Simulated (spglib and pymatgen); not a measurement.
# CsO2 structure problem

This cell was written in a non-standard basis with a shifted origin.

```
CsO2
1.0
    0.00000     0.00000    -7.25386
    0.00000     4.36553     0.00000
    2.18276     2.18276     3.62693
Cs O
1 2
Direct
  0.34251   0.53095   0.22199
  0.75017   0.53095   0.22199
  0.93485   0.53095   0.22199
```

Q: What is the symmetry of this crystal? Give space group, standard cell and sites.

A: Tetragonal, point group 4/mmm, Pearson symbol tI6; the primitive cell holds 3 atoms. Sites, in one of the equivalent choices of origin:

Space group I4/mmm (No. 139); a = b = 4.3655 Å, c = 7.2539 Å, α = β = γ = 90.00°

```tsv
atom	site	symmetry	x	y	z
Cs	2a	4/mmm	0.0000	0.0000	0.0000
O	4e	4mm	0.0000	0.0000	0.4077
```

The structure is the DFT-relaxed one (GGA, GGA+U or r2SCAN) of Materials Project entry mp-1441. By spglib and pymatgen, symprec 0.01 Å.
